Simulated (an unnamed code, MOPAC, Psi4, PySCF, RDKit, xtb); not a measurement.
Pair of molecules: AsH3 (SMILES [AsH3]) (first 4 atoms) with C3H8 (SMILES CCC); geometry from B3LYP-D3(BJ)/def2-TZVP, rigid monomers moved along the line of their centres of mass till As1···C6 is 4.30 Å.
(charge 0, multiplicity 1):
```xyz
15

As    -0.3378    -0.1415    -0.3731
H      0.0443     0.0141    -1.8420
H      0.7288    -1.2070    -0.1492
H      0.6085     0.9752     0.0512
C      0.6964    -0.8198     5.2241
C      0.2071    -0.2613     3.8907
C     -0.6380     0.9992     4.0508
H      1.2987    -1.7197     5.0857
H      1.3088    -0.0866     5.7550
H     -0.1444    -1.0773     5.8730
H     -0.3762    -1.0255     3.3684
H      1.0679    -0.0442     3.2512
H     -0.9856     1.3745     3.0867
H     -1.5183     0.8038     4.6681
H     -0.0666     1.7955     4.5342
```

```tsv
level	interaction energy (kcal/mol)	cost
UFF	-0.94	-
GFN-FF	-0.79	-
AM1	0.17	-
PM3	1.81	-
PM6	-0.15	-
PM7	-0.21	-
GFN1-xTB	-1.02	-
GFN2-xTB	-2.11	-
HF/STO-3G (no counterpoise)	0.02	-
HF/3-21G (no counterpoise)	-0.23	-
HF/6-31G*	0.15	-
HF/6-31G* (no counterpoise)	0.05	-
HF/aug-cc-pVDZ	0.15	-
PBE/def2-TZVPPD	-0.34	×1
PBE-D3(BJ)/def2-TZVPPD	-1.16	×1
PBE-D4/def2-TZVPPD	-1.17	×1
BP86/6-31G* (no counterpoise)	0.34	-
r2SCAN/def2-TZVPPD	-0.43	×1
r2SCAN-D3(BJ)/def2-TZVPPD	-0.89	×1
r2SCAN-D4/def2-TZVPPD	-0.83	×1
B3LYP/3-21G (no counterpoise)	-0.25	-
B3LYP/6-31G*	0.23	-
B3LYP/6-31G* (no counterpoise)	0.02	-
B3LYP/def2-TZVPPD	0.22	×2
B3LYP-D3(BJ)/def2-TZVPPD	-1.03	×2
B3LYP-D4/def2-TZVPPD	-0.98	×2
PBE0/def2-TZVPPD	-0.26	×1
PBE0-D3(BJ)/def2-TZVPPD	-1.12	×1
PBE0-D4/def2-TZVPPD	-1.08	×1
M06-2X/6-31G* (no counterpoise)	-0.77	-
MP2/6-31G*	-0.38	-
MP2/6-31G* (no counterpoise)	-0.72	-
MP2/aug-cc-pVDZ	-0.85	-
SCS-MP2/aug-cc-pVDZ	-0.62	-
CCSD/aug-cc-pVDZ	-0.68	-
CCSD(T)/aug-cc-pVDZ	-0.82	×40
SAPT0/aug-cc-pVDZ	-0.89	-
```

The rows run from -2.11 (GFN2-xTB) to 1.81 kcal/mol (PM3). In aug-cc-pVDZ the value moves HF 0.15, MP2 -0.85, CCSD -0.68, CCSD(T) -0.82, a shift of -0.97 from HF to CCSD(T). The dispersion term adds -0.82 in PBE-D3(BJ), -0.83 in PBE-D4, -0.45 in r2SCAN-D3(BJ). The 4 functionals in def2-TZVPPD without D3 or D4 span 0.65, from r2SCAN to B3LYP.

Interaction energies are E(AB) − E(A) − E(B) at the monomers' geometry in the complex; basis-set methods are counterpoise corrected. Rows marked so take none. RDKit's UFF carries no charges.

Frozen-core correlation. Filled d and f shells under p-block atoms count as core. Rows in 3-21G, 6-31G*, STO-3G carry no dispersion term and start afresh at each structure (6-31G* with six Cartesian d functions); the Pople sets are all-electron and without relativity. MP2/6-31G* freezes PySCF's default core, which leaves 3d correlated. The state reached by AM1, PM3, PM6, PM7 isn't checked; PM7 holds dispersion and hydrogen-bond terms.

Programs: the unnamed code with Gaussian orbitals; MOPAC for AM1, PM3, PM6, PM7 (differences of heats of formation); Psi4 for SAPT; PySCF for 3-21G rows, 6-31G* rows, STO-3G rows, the dispersion terms; RDKit for the force fields; xtb for the GFN methods. Values without a source in brackets are computed.

Costs are rough ratios of core time to PBE/def2-TZVPPD (about 19 s over the structures, on one shared machine); a dash marks a level with no comparable run of its own.
